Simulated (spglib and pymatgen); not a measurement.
Film: Sr2Si, Pnma (No. 62), a = 8.1075 Å, b = 5.1525 Å, c = 9.5940 Å, α = β = γ = 90.00°.

Substrate: Pt, Fm-3m (No. 225), a = b = c = 3.9432 Å, α = β = γ = 90.00°; face (001).

**Question.** Find a small coincidence cell for low-index faces of Sr2Si on Pt (001), and its misfit.

**Answer.** One answer among several that fit: lattice matching after Zur and McGill, cells up to 250 Å², about 3 % in length and 1 % in angle, strain as put on the film; geometry alone, chemistry at the interface ignored.

| film face | film meshes | substrate meshes | area (Å²) | side 1 (Å) | side 2 (Å) | angle (°) | strain 1 (%) | strain 2 (%) |
|---|---|---|---|---|---|---|---|---|
| (100) | 5 | 31 | 241.0 | 13.94 | 17.85 | 75.5 | -1.0 | -1.9 |
| (010) | 2 | 20 | 155.5 | 7.89 | 19.72 | 90.0 | -2.7 | +2.8 |
| (001) | 3 | 16 | 124.4 | 7.89 | 15.77 | 90.0 | -2.7 | +2.0 |
| (110) | 2 | 25 | 194.4 | 13.94 | 13.94 | 90.0 | +2.7 | +2.7 |

Pt: Coordinates from mp-126 of the Materials Project (computed, not measured).

The structure is the DFT-relaxed one (GGA, GGA+U or r2SCAN) of Materials Project entry mp-1106. By spglib and pymatgen, symprec 0.01 Å.
